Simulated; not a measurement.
## Cs3SeBr (built on the sites of a database entry of K3BrO): from the cell to its phonons

Aim: the vibrations of Cs3SeBr (built on the sites of a database entry of K3BrO), their spectra, and whether the structure is stable.

Method: DFT PBE, scalar-relativistic, plane waves, norm-conserving pseudopotentials.

Report form: the programs' logs are mostly left out.

The structure was built from a prototype and need not be the compound's stable phase.

### 1. The structure

Symmetry: Pm-3m, No. 221, cubic system. The conventional cell has a = 6.012 Å, b = 6.012 Å, c = 6.012 Å, α = 90.00°, β = 90.00°, γ = 90.00°. Nearest to Cs lie 2 Se at 3.01 Å and 8 Cs at 4.25 Å and 4 Br at 4.25 Å. Nearest to Br lie 12 Cs at 4.25 Å. Nearest to Se lie 6 Cs at 3.01 Å. Farther neighbours and most contacts between anions are not listed.

### 2. Bringing the structure to rest, k-mesh 6×6×6

The cell and atoms are relaxed, since residual forces and stress would shift the frequencies.

input.yaml reads:

```yaml
crystal:
  lattice:
    - [6.01169, 0.0, 0.0]
    - [0.0, 6.01169, 0.0]
    - [0.0, 0.0, 6.01169]
  atoms:
    - { symbol: Cs, position: [0.0, 0.0, 0.5] }
    - { symbol: Cs, position: [0.0, 0.5, 0.0] }
    - { symbol: Cs, position: [0.5, 0.0, 0.0] }
    - { symbol: Br, position: [0.5, 0.5, 0.5] }
    - { symbol: Se, position: [0.0, 0.0, 0.0] }
kpoints:
  mp_grid: { grid: [6, 6, 6] }
hamiltonian:
  xc: pbe
  pseudopotentials: { kind: nc }
scf:
  occupations: { method: gaussian, width: 0.02 }
output:
  forces: true
  stress: true
  eigenvalues: true
  write_density: true
  write_potential: true
  elf: true
  volumetric_format: npy
relax:
  adjacent_minimum: "off"
  f_tol: 0.005
  max_steps: 80
  cell: { stress_tol: 0.05 }
```

On the command line:

```bash
$ dft run input.yaml --threads 8 --pin off --max-ram 14336MiB --backend cpu --events-out ev --progress --plain --runs-dir out
```

Wall time 48 s (8 threads of Arm Neoverse V2, shared host); peak memory 2.8 GiB; 6.3 min of CPU time.

Step by step:

| step | energy less that of the first step (eV) | largest force component (eV/Å) | pressure (GPa) | volume (Å³) |
| --- | --- | --- | --- | --- |
| 1 | 0.0000 | 0.0000 | 7.89 | 217.26 |
| 2 | -1.1616 | 0.0000 | 3.68 | 250.61 |
| 3 | -1.6565 | 0.0000 | 0.82 | 287.21 |
| 4 | -1.6870 | 0.0000 | -0.04 | 299.74 |
| 5* | -1.7881 | 0.0000 | 0.77 | 299.74 |
| 6 | -1.8294 | 0.0000 | 0.37 | 311.60 |
| 7 | -1.8436 | 0.0000 | 0.04 | 323.24 |
| 8* | -1.8441 | 0.0000 | 0.05 | 323.24 |

Relaxation steps marked * repeat the geometry before them on a plane-wave basis chosen anew for their cell, so energy and pressure can jump there.

The run keeps the 48 symmetry operations that it works with, so distortions that break them were not tested.

| cell as run | before | after | change |
| --- | --- | --- | --- |
| a (Å) | 6.012 | 6.863 | +14.2 % |
| b (Å) | 6.012 | 6.863 | +14.2 % |
| c (Å) | 6.012 | 6.863 | +14.2 % |
| volume (Å³/atom) | 43.45 | 64.65 | +48.8 % |

The relaxed structure:

```cif
data_structure
_symmetry_space_group_name_H-M 'P 1'
_symmetry_Int_Tables_number 1
_cell_length_a 6.8629
_cell_length_b 6.8629
_cell_length_c 6.8629
_cell_angle_alpha 90.000
_cell_angle_beta 90.000
_cell_angle_gamma 90.000
_cell_volume 323.24
loop_
_atom_site_label
_atom_site_type_symbol
_atom_site_fract_x
_atom_site_fract_y
_atom_site_fract_z
_atom_site_occupancy
Cs1 Cs 0.00000 0.00000 0.50000 1
Cs2 Cs 0.00000 0.50000 0.00000 1
Cs3 Cs 0.50000 0.00000 0.00000 1
Br4 Br 0.50000 0.50000 0.50000 1
Se5 Se 0.00000 0.00000 0.00000 1
```

This step gave:

| Quantity | Value |
| --- | --- |
| pressure | 0.04546 GPa |
| gap on the k-mesh | 1.144 eV |
| volume per atom | 64.65 Å³ |
| direct gap on mesh | 1.144 eV |

ELF in the ac plane at fractional y = 0.000, with atoms of Cs and Se within 0.2 Å of it. It is the smooth field of the valence electrons, not physical close to the nuclei.

Values, 10 rows by 16 columns, each cell a mean:
```
0.30 0.40 0.71 0.49 0.14 0.62 0.86 0.56 0.42 0.77 0.81 0.28 0.25 0.71 0.52 0.35
0.64 0.69 0.65 0.38 0.08 0.27 0.70 0.83 0.85 0.79 0.49 0.10 0.20 0.56 0.69 0.66
0.23 0.19 0.13 0.08 0.03 0.02 0.13 0.29 0.32 0.21 0.06 0.02 0.05 0.11 0.17 0.22
0.81 0.78 0.61 0.31 0.06 0.00 0.00 0.01 0.01 0.00 0.00 0.02 0.17 0.48 0.72 0.81
0.19 0.67 0.88 0.71 0.27 0.02 0.00 0.00 0.00 0.00 0.00 0.10 0.52 0.83 0.84 0.35
0.43 0.77 0.86 0.65 0.21 0.01 0.00 0.00 0.00 0.00 0.00 0.08 0.46 0.80 0.86 0.56
0.67 0.60 0.42 0.17 0.03 0.00 0.01 0.03 0.03 0.02 0.00 0.01 0.08 0.30 0.53 0.66
0.29 0.27 0.23 0.15 0.04 0.06 0.28 0.48 0.52 0.39 0.13 0.03 0.09 0.20 0.25 0.29
0.56 0.68 0.73 0.43 0.10 0.39 0.80 0.86 0.85 0.85 0.63 0.14 0.22 0.64 0.74 0.60
0.24 0.35 0.66 0.49 0.15 0.66 0.84 0.37 0.20 0.67 0.84 0.31 0.26 0.71 0.42 0.33
```
Columns run along a (6.9 Å), rows up along c (6.9 Å). Atoms in or near the plane, at fractional coordinates: Cs at (0.00, 0.50), Cs at (0.50, 0.00), Se at (0.00, 0.00).

Valence density in the ac plane at fractional y = 0.000, with atoms of Cs and Se within 0.2 Å of it. It is the smooth field of the valence electrons, not physical close to the nuclei.

Ten steps, logarithmic in the rise over the least value, from '0' (0 e/Å³) to '9' (12 e/Å³), each cell a mean:
```
9942113442344212369
7532112444443111246
3321001234432001123
2110000112210000112
1100000000000000011
2110000000000000012
4321000000000000234
4442000000000001344
2443100000000002443
1443100000000002442
4442100000000001344
4431000000000001244
3210000000000000123
1110000000000000011
1110000011100000011
3211000123321000122
5431111344442101234
9742112444443111359
7953113441244212379
```
Columns run along a (6.9 Å), rows up along c (6.9 Å). Atoms in or near the plane, at fractional coordinates: Cs at (0.00, 0.50), Cs at (0.50, 0.00), Se at (0.00, 0.00).

Electrostatic potential energy in the ac plane at fractional y = 0.000, with atoms of Cs and Se within 0.2 Å of it. With pseudopotentials it is smooth inside the atoms' cores, unlike the true potential.

Ten even steps from '_' (-108 eV) to '@' (6 eV), each cell a mean:
```
__--%%@@@@@@@@**::____==%%@@@@@@@@**..
++##@@@@@@@@@@%%**====##%%@@@@@@@@%%**
@@@@@@@@@@@@@@@@%%%%%%%%@@@@@@@@@@@@@@
@@@@@@@@@@@@@@@@@@@@@@@@@@@@@@@@@@@@@@
@@@@@@@@@@@@@@@@@@@@@@@@@@@@@@@@@@@@@@
@@@@@@@@@@@@@@@@@@@@@@@@@@@@@@@@@@@@@@
%%%%@@@@@@@@@@@@@@@@@@@@@@@@@@@@@@%%%%
--++%%@@@@@@@@@@@@@@@@@@@@@@@@@@%%##==
__::**%%@@@@@@@@@@@@@@@@@@@@@@@@%%==__
__..**%%@@@@@@@@@@@@@@@@@@@@@@@@%%==__
..==##@@@@@@@@@@@@@@@@@@@@@@@@@@%%**::
**##%%@@@@@@@@@@@@@@@@@@@@@@@@@@@@%%**
%%@@@@@@@@@@@@@@@@@@@@@@@@@@@@@@@@@@@@
@@@@@@@@@@@@@@@@@@@@@@@@@@@@@@@@@@@@@@
@@@@@@@@@@@@@@@@@@@@@@@@@@@@@@@@@@@@@@
@@@@@@@@@@@@@@@@@@%%%%@@@@@@@@@@@@@@@@
##%%@@@@@@@@@@%%##****%%@@@@@@@@@@@@%%
::++%%@@@@@@@@##==..::++%%@@@@@@@@##--
__::##@@@@@@%%**..____--%%@@@@@@@@++__
```
Columns run along a (6.9 Å; values clipped at the 3rd and 97th percentile), rows up along c (6.9 Å). Atoms in or near the plane, at fractional coordinates: Cs at (0.00, 0.50), Cs at (0.50, 0.00), Se at (0.00, 0.00).

In this step the volume went from 43.45 to 64.65 Å³/atom.

### 3. Bringing the structure to rest, k-mesh 4×4×4

The relaxation is repeated from its end, on the mesh and smearing that suit the cell and gap now reached.

input.yaml: that of step 2 with these lines changed.

```diff
@@ -2,5 +2,5 @@
   lattice:
-    - [6.01169, 0.0, 0.0]
-    - [0.0, 6.01169, 0.0]
-    - [0.0, 0.0, 6.01169]
+    - [6.8628820086, 0.0, 0.0]
+    - [0.0, 6.8628820086, 0.0]
+    - [0.0, 0.0, 6.8628820086]
   atoms:
@@ -12,3 +12,3 @@
 kpoints:
-  mp_grid: { grid: [6, 6, 6] }
+  mp_grid: { grid: [4, 4, 4] }
 hamiltonian:
```

Elapsed: 9.1 s, on 8 threads; peak memory 2.6 GiB; 66 s of CPU time.

Little changed from the start: no atom moved by 0.005 Å and no cell edge by 0.1 %.

This step gave:

```yaml
pressure: 0.04836 GPa
gap_on_the_k_mesh: 1.141 eV
direct_gap_on_mesh: 1.141 eV
```

In this step the volume went from 64.65 to 64.65 Å³/atom.

### 4. Tight relaxation

Phonons need a cell at rest on their own settings, so the relaxation is repeated with tight tolerances on forces and stress on the k mesh and occupations of the first response run.

input.yaml, the sections that differ from step 3:

```yaml
scf:
  occupations: { method: fixed }
output:
  forces: true
  stress: true
  eigenvalues: true
relax:
  adjacent_minimum: "off"
  f_tol: 0.001
  max_steps: 60
  cell: { stress_tol: 0.01 }
# crystal, kpoints, hamiltonian: as in step 3
```

Wall time 14 s (8 threads); peak memory 2.6 GiB.

Relaxation path:

| step | energy less that of the first step (eV) | largest force component (eV/Å) | pressure (GPa) | volume (Å³) |
| --- | --- | --- | --- | --- |
| 1 | 0.0000 | 0.0000 | 0.05 | 323.24 |
| 2 | -0.0001 | 0.0000 | 0.04 | 323.72 |
| 3 | -0.0003 | 0.0000 | 0.00 | 325.19 |
| 4* | -0.0003 | 0.0000 | 0.00 | 325.19 |

Relaxation steps marked * repeat the geometry before them on a plane-wave basis chosen anew for their cell, so energy and pressure can jump there.

Forces are held to the 48 operations that the run works with; a distortion that breaks them can't arise in this run.

| conventional cell, symmetrised | before | after | change |
| --- | --- | --- | --- |
| a (Å) | 6.863 | 6.877 | +0.2 % |
| b (Å) | 6.863 | 6.877 | +0.2 % |
| c (Å) | 6.863 | 6.877 | +0.2 % |
| volume (Å³/atom) | 64.65 | 65.04 | +0.6 % |

Final coordinates:

```xyz
5
Lattice="6.8767 0.0000 0.0000 0.0000 6.8767 0.0000 0.0000 0.0000 6.8767" Properties=species:S:1:pos:R:3 pbc="T T T"
Cs    0.0000    0.0000    3.4383
Cs    0.0000    3.4383    0.0000
Cs    3.4383    0.0000    0.0000
Br    3.4383    3.4383    3.4383
Se    0.0000    0.0000    0.0000
```

This step gave:

```
pressure           : 4.09e-4 GPa
gap on the k-mesh  : 1.145 eV
volume per atom    : 65.04 Å³
direct gap on mesh : 1.145 eV
```

The forces vanish by symmetry and the pressure is 0.000 GPa, within the tolerances set. The cell now holds 65.04 Å³/atom.

### 5. Linear response at the zone centre

The zone centre comes first: it holds the modes that light can see, as far as symmetry allows. The response to a homogeneous field gives the Born charges and the dielectric tensor.

input.yaml, the sections that differ from step 4:

```yaml
crystal:
  lattice:
    - [6.8766895431, 0.0, 0.0]
    - [0.0, 6.8766895431, 0.0]
    - [0.0, 0.0, 6.8766895431]
  atoms:
    - { symbol: Cs, position: [0.0, 0.0, 0.5] }
    - { symbol: Cs, position: [0.0, 0.5, 0.0] }
    - { symbol: Cs, position: [0.5, 0.0, 0.0] }
    - { symbol: Br, position: [0.5, 0.5, 0.5] }
    - { symbol: Se, position: [0.0, 0.0, 0.0] }
output:
  eigenvalues: true
phonons:
  method: dfpt
  dielectric: true
  rigid_motions: translations
# kpoints, hamiltonian, scf: as in step 4
# relax: removed
```

It took 2.4 min on 8 threads; peak memory 7.2 GiB.

Numbers from this step:

* sum-rule residual before enforcement: 1.48e-4 eV/Å²
* miss of the charge sum rule: 0.005740 e
* estimated error of the dielectric tensor: 0.009696
* estimated error of the Born charges: 0.02216 e
* point group: m-3m
* highest optical mode at the zone centre (no LO-TO term): 106.0 cm⁻¹
* lowest optical zone-centre mode: -37.5 cm⁻¹
* mean high-frequency dielectric constant: 2.709
* largest Born charge (third of the trace): -2.309 e
* top of the zone-centre spectrum with the field: 128.2 cm⁻¹

Without the LO-TO term. Patterns of degenerate modes are one choice out of their space. Modes at Γ, with each element's share of the kinetic energy (negative means imaginary):

| mode | frequency (cm⁻¹) | symmetry | Cs % | Br % | Se % |
| --- | --- | --- | --- | --- | --- |
| 1 | -37.5 | T1u | 33 | 66 | 2 |
| 2 | -37.5 | T1u | 33 | 66 | 2 |
| 3 | -37.5 | T1u | 33 | 66 | 2 |
| 4 | -21.0 | T2u | 100 | 0 | 0 |
| 5 | -21.0 | T2u | 100 | 0 | 0 |
| 6 | -21.0 | T2u | 100 | 0 | 0 |
| 7 | 0.0 | acoustic | 72 | 14 | 14 |
| 8 | 0.0 | acoustic | 72 | 14 | 14 |
| 9 | 0.0 | acoustic | 72 | 14 | 14 |
| 10 | 39.6 | T1u | 51 | 20 | 29 |
| 11 | 39.6 | T1u | 51 | 20 | 29 |
| 12 | 39.6 | T1u | 51 | 20 | 29 |
| 13 | 106.0 | T1u | 45 | 0 | 55 |
| 14 | 106.0 | T1u | 45 | 0 | 55 |
| 15 | 106.0 | T1u | 45 | 0 | 55 |

Displacements in mode 2 (-37.5 cm⁻¹), the largest set to 1:
```
Cs1  0.05 -0.38 -0.02
Cs2  0.05  0.07  0.09
Cs3 -0.01 -0.38  0.09
Br4 -0.14  1.00 -0.25
Se5 -0.02  0.16 -0.04
```

Displacements in mode 14 (106.0 cm⁻¹), the largest set to 1:
```
Cs1  0.00  0.01 -0.69
Cs2  0.00 -0.13  0.05
Cs3  0.00  0.01  0.05
Br4  0.00  0.00 -0.01
Se5  0.00  0.19  1.00
```

Optical modes at the zone centre, without and with the macroscopic field of the longitudinal modes; each column is sorted by frequency, so a row need not hold one and the same mode. Modes with and without the field, by row:

| rank among optical modes | no field (cm⁻¹) | q along (1, 0, 0) (cm⁻¹) |
| --- | --- | --- |
| 1 | -37.5 | -37.5 |
| 2 | -37.5 | -37.5 |
| 3 | -37.5 | -21 |
| 4 | -21 | -21 |
| 5 | -21 | -21 |
| 6 | -21 | 15.9 |
| 7 | 39.6 | 39.6 |
| 8 | 39.6 | 39.6 |
| 9 | 39.6 | 41.5 |
| 10 | 106 | 106 |
| 11 | 106 | 106 |
| 12 | 106 | 128.2 |

Born charge (rows field, columns displacement) (e), principal values of the symmetric part by kind of site:

| atom | atoms with these values | low | middle | high | mean |
| --- | --- | --- | --- | --- | --- |
| Cs1 | 3 | 0.96 | 0.96 | 1.72 | 1.21 |
| Br4 | 1 | -1.33 | -1.33 | -1.33 | -1.33 |
| Se5 | 1 | -2.31 | -2.31 | -2.31 | -2.31 |

In full for Cs1:

```
0.96 0.00 0.00
0.00 0.96 0.00
0.00 0.00 1.72
```

High-frequency dielectric tensor:

```
2.71 0.00 0.00
0.00 2.71 0.00
0.00 0.00 2.71
```

Transverse modes; imaginary modes are left out. Lines of the infrared spectrum (strongest = 100):

| position (cm⁻¹) | label | relative intensity |
| --- | --- | --- |
| 40 | T1u | 2.3 |
| 106 | T1u | 100 |

Before it was imposed, the acoustic sum rule was missed by 1.5e-4 eV/Å² and the charge sum rule by 0.0057 e. Small misses are needed for a sound result but don't prove that mesh and cutoff are converged. The lowest optical mode is imaginary, 37.5i cm⁻¹, so the energy falls along it.

### 6. The dispersion

Stability and thermal properties need the whole zone. Linear response on a 2×2×2 q mesh gives force constants as far as a supercell of that size would, and the tensors from the zone-centre run are typed in so that the long-range dipole term is interpolated apart.

input.yaml, the sections that differ from step 5:

```yaml
phonons:
  method: dfpt
  qmesh: [2, 2, 2]
  temperatures: { t_max: 1000, t_step: 50 }
  qpath:
    path:
      - [[0.0, 0.0, 0.0], [0.0, 0.5, 0.0], [0.5, 0.5, 0.0], [0.0, 0.0, 0.0], [0.5, 0.5, 0.5], [0.0, 0.5, 0.0]]
      - [[0.5, 0.5, 0.5], [0.5, 0.5, 0.0]]
    npoints: 10
  non_analytic_term:
    high_frequency_dielectric_tensor: [[2.7093, 0.0, 0.0], [0.0, 2.7093, 0.0], [0.0, 0.0, 2.7093]]
    born_effective_charges:
      - { species: Cs, tensor: [[0.9568, 0.0, 0.0], [0.0, 0.9568, 0.0], [0.0, 0.0, 1.7225]] }
      - { species: Cs, tensor: [[0.9568, 0.0, 0.0], [0.0, 1.7225, 0.0], [0.0, 0.0, 0.9568]] }
      - { species: Cs, tensor: [[1.7225, 0.0, 0.0], [0.0, 0.9568, 0.0], [0.0, 0.0, 0.9568]] }
      - { species: Br, tensor: [[-1.3272, 0.0, 0.0], [0.0, -1.3272, 0.0], [0.0, 0.0, -1.3272]] }
      - { species: Se, tensor: [[-2.3088, 0.0, 0.0], [0.0, -2.3088, 0.0], [0.0, 0.0, -2.3088]] }
    source: "zone-centre run at this cell"
# crystal, kpoints, hamiltonian, scf, output: as in step 5
```

Wall time 6.5 min (8 threads); peak memory 5.3 GiB; 50 min of CPU time.

This step gave:

| Property | Result |
| --- | --- |
| sum-rule residual before enforcement | 1.39e-4 eV/Å² |
| lowest frequency on the path | -37.50 cm⁻¹ |
| highest frequency on the path or at a solved wavevector | 128.2 cm⁻¹ |
| lowest mode on the q mesh (acoustic modes at Γ apart) | -37.5 cm⁻¹ |

Frequencies (cm⁻¹) solved at each irreducible wavevector; negative means imaginary. Frequencies by wavevector, by row:

| q in reciprocal lattice units | star | mode 1 | mode 2 | mode 3 | mode 4 | mode 13 | mode 14 | mode 15 |
| --- | --- | --- | --- | --- | --- | --- | --- | --- |
| 0 0 0 | 1 | -37.5 | -37.5 | -37.5 | -21 | 106 | 106 | 106 |
| 0 0 -0.5 | 3 | -33.4 | -33.4 | -18.7 | -18.7 | 106.5 | 106.5 | 109.6 |
| 0 -0.5 -0.5 | 3 | -35.8 | -35.8 | -28.7 | -24.9 | 107 | 107.1 | 107.1 |
| -0.5 -0.5 -0.5 | 1 | -37.1 | -37.1 | -37.1 | -28.8 | 107.1 | 107.1 | 107.1 |

Interpolated from a 2×2×2 q mesh, with the LO-TO term (at Γ the limit along the path; where Γ stands inside the path, tables give the limit on arrival). Phonon branches along the path, in cm⁻¹:

| point | branch 1 | branch 2 | branch 3 | branch 4 | branch 12 | branch 13 | branch 14 | branch 15 |
| --- | --- | --- | --- | --- | --- | --- | --- | --- |
| Γ | -38 | -38 | -21 | -21 | 42 | 106 | 106 | 128 |
| halfway | -36 | -36 | -20 | -20 | 62 | 106 | 106 | 122 |
| X | -33 | -33 | -19 | -19 | 88 | 106 | 106 | 110 |
| halfway | -35 | -30 | -29 | -25 | 83 | 107 | 108 | 110 |
| M | -36 | -36 | -29 | -25 | 92 | 107 | 107 | 107 |
| halfway | -36 | -33 | -24 | -24 | 63 | 104 | 106 | 121 |
| Γ | -38 | -38 | -21 | -21 | 42 | 106 | 106 | 128 |
| halfway | -35 | -35 | -25 | -22 | 65 | 104 | 104 | 120 |
| R | -37 | -37 | -37 | -29 | 94 | 107 | 107 | 107 |
| halfway | -35 | -32 | -32 | -27 | 81 | 105 | 107 | 113 |
| X | -33 | -33 | -19 | -19 | 88 | 106 | 106 | 110 |
| jump to R | -37 | -37 | -37 | -29 | 94 | 107 | 107 | 107 |
| halfway | -36 | -36 | -32 | -29 | 88 | 107 | 107 | 109 |
| M | -36 | -36 | -29 | -25 | 92 | 107 | 107 | 107 |

[end of part 1 of 2]

[Logs are printed without paths, hosts, clocks, repeated set-up lines and the standing remarks that a program may print on its own settings, such as how far it seeks lower states.]

[Hosts, paths, dates, database ids (printed as entryN), source tags and the programs' standing remarks are cut or masked in the printed files.]
